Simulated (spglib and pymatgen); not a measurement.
```
KLiZn3O4
1.0
    5.86066    -1.68194     0.00000
    5.86066     1.68194     0.00000
   -5.79334     0.00000     5.91159
K Li Zn O
1 1 3 4
Cartesian
  0.03699   0.00000   0.02158
  8.52533   0.00000   1.10771
 -2.55159   0.00000   4.95882
  1.20343   0.00000   3.19646
  4.75581   0.00000   2.59495
  6.83533   0.00000   2.17665
 -0.99201   0.00000   3.72336
  2.21050   0.00000   4.86701
  3.68807   0.00000   0.99995
```

### Question
Give the reciprocal lattice vectors (with 2π) and the volume of the Brillouin zone.

### Answer
rows in 1/Å:
```
 0.5360  -1.8678   0.5253
 0.5360   1.8678   0.5253
 0.0000   0.0000   1.0629
```

Zone volume 2.128 Å⁻³.

### Question
Reduce the Γ-centred 8×8×4 Monkhorst–Pack mesh by symmetry and time reversal: how many points are left?

### Answer
78 of 256.

The structure is the DFT-relaxed one (GGA, GGA+U or r2SCAN) of Materials Project entry mp-1223469. Worked out with spglib and pymatgen to 0.01 Å.
